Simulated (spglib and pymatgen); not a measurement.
Space group P4₂ (No. 77); a = b = 6.8060 Å, c = 4.3613 Å, α = β = γ = 90.00°

| atom | site | symmetry | x | y | z |
|---|---|---|---|---|---|
| Ca | 2c | 2.. | 0.5000 | 0.0000 | 0.0172 |
| B | 4d | 1 | 0.2135 | 0.3117 | 0.0233 |
| H | 4d | 1 | 0.1664 | 0.4855 | 0.0241 |
| H | 4d | 1 | 0.3917 | 0.3185 | 0.0564 |
| H | 4d | 1 | 0.1342 | 0.2200 | 0.2313 |
| H | 4d | 1 | 0.1692 | 0.2330 | 0.7803 |

Task: List all atoms of the conventional cell.

Result: 22 atoms, in fractional coordinates:

| atom | x | y | z |
|---|---|---|---|
| Ca | 0.0000 | 0.5000 | 0.5172 |
| Ca | 0.5000 | 0.0000 | 0.0172 |
| B | 0.2135 | 0.3117 | 0.0233 |
| B | 0.3117 | 0.7865 | 0.5233 |
| B | 0.6883 | 0.2135 | 0.5233 |
| B | 0.7865 | 0.6883 | 0.0233 |
| H | 0.1664 | 0.4855 | 0.0241 |
| H | 0.4855 | 0.8336 | 0.5241 |
| H | 0.5145 | 0.1664 | 0.5241 |
| H | 0.8336 | 0.5145 | 0.0241 |
| H | 0.3185 | 0.6083 | 0.5564 |
| H | 0.3917 | 0.3185 | 0.0564 |
| H | 0.6083 | 0.6815 | 0.0564 |
| H | 0.6815 | 0.3917 | 0.5564 |
| H | 0.1342 | 0.2200 | 0.2313 |
| H | 0.2200 | 0.8658 | 0.7313 |
| H | 0.7800 | 0.1342 | 0.7313 |
| H | 0.8658 | 0.7800 | 0.2313 |
| H | 0.1692 | 0.2330 | 0.7803 |
| H | 0.2330 | 0.8308 | 0.2803 |
| H | 0.7670 | 0.1692 | 0.2803 |
| H | 0.8308 | 0.7670 | 0.7803 |

Structure: Materials Project mp-984766, relaxed with DFT. Worked out with spglib and pymatgen to 0.01 Å.
